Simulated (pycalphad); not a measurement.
An equivalent pycalphad script:

```python
from pycalphad import Database, equilibrium, calculate, variables as v
import numpy as np
db = Database('COST507.tdb')
comps = ['MG', 'ZN', 'VA']
phases = ['HCP_A3', 'HCP_ZN', 'LAVES_C14', 'LIQUID', 'MG2ZN11', 'MG2ZN3', 'MG7ZN3', 'MGZN', 'MGZN2']
eq = equilibrium(db, comps, phases, {v.X('ZN'): 0.2944, v.T: np.arange(1050, 349, -25), v.P: 101325, v.N: 1}, output=['HM', 'SM'])
```

All values are pycalphad results on the COST 507 light-alloy database (1999) (1 atm), not direct measurements. The database dates from 1999; later assessments differ in places, in temperatures and in the compounds included. Phase fractions are per mole of atoms.

Results at three of the temperatures:

```
T = 1050.00 K, P = 101325 Pa, N = 1 mol of atoms
G = -62223 J/mol, H = 25886 J/mol, S = 83.91 J/(mol K)  (SER reference)
chemical potentials (J/mol): Mg -54632, Zn -80417
phase             fraction      x(Mg)      x(Zn)
LIQUID              1.0000     0.7056     0.2944
```

```
T = 475.00 K, P = 101325 Pa, N = 1 mol of atoms
G = -22660 J/mol, H = -683 J/mol, S = 46.27 J/(mol K)  (SER reference)
chemical potentials (J/mol): Mg -16701, Zn -36942
phase             fraction      x(Mg)      x(Zn)
MGZN                0.5559     0.4800     0.5200
HCP_A3              0.4441     0.9880     0.0120
```

```
T = 400.00 K, P = 101325 Pa, N = 1 mol of atoms
G = -19361 J/mol, H = -2718 J/mol, S = 41.61 J/(mol K)  (SER reference)
chemical potentials (J/mol): Mg -13485, Zn -33443
phase             fraction      x(Mg)      x(Zn)
MGZN                0.5612     0.4800     0.5200
HCP_A3              0.4388     0.9942     0.0058
```

Changes of the phase set, refined by bisection:

| T (°C) | phases above | phases below |
|---|---|---|
| 345.3 | LIQUID | LIQUID + MGZN |
| 341.0 | LIQUID + MGZN | MG7ZN3 + MGZN |
| 325.0 | MG7ZN3 + MGZN | HCP_A3 + MGZN |

Database names, with the compositions (at.%) that they take in these runs: MG7ZN3: Mg 72 Zn 28; MGZN: Zn 52 Mg 48. HCP_A3 is hcp.
